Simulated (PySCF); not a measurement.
Gas-phase reaction: 3 PH₂ + N ⇌ 3 PH + NH₃

Energies from PySCF, thermal terms from the rigid-rotor harmonic-oscillator model, ideal gas at 1 bar. † marks an energy on the PBE0/def2-TZVP geometry and frequencies; other levels use their own. CCSD(T) freezes the core. 6-31G* has spherical d functions here. Open shells (unrestricted): PH₂ (multiplicity 2), N (multiplicity 4), PH (multiplicity 3); the rest are closed-shell singlets. B3LYP is the form with VWN-RPA correlation. PH₂: computed as isolated molecules; such fragments, hydroxides, amides, oligomers or adducts are transient or little studied in the gas. CCSD(T) isn't extrapolated to the basis-set limit; its ΔH°(298 K) is -185.7 kJ in def2-SVP and -195.2 kJ in def2-TZVPP. The harmonic model lacks anharmonicity and excited electronic states, which grow with temperature; levels with a mode under 35 cm⁻¹ are left out.

ΔH° and ΔS° at 298 K: B3LYP/6-31G* -190 kJ, -10 J/K; B3LYP/def2-TZVP† -199 kJ, -10 J/K; CCSD(T)/def2-SVP† -186 kJ, -10 J/K.

Task: With the heat capacities included, give log10 K (1 bar) at 800, 1000, 1200, 1600, 2500 K from B3LYP/6-31G*, B3LYP/def2-TZVP†, CCSD(T)/def2-SVP†.

Result: 
```
T (K)  B3LYP/6-31G*  B3LYP/def2-TZVP†  CCSD(T)/def2-SVP†
-----  ------------  ----------------  -----------------
800            11.8              12.4               11.5
1000            9.3               9.7                9.0
1200            7.6               8.0                7.4
1600            5.4               5.7                5.3
2500            3.0               3.2                3.0
```
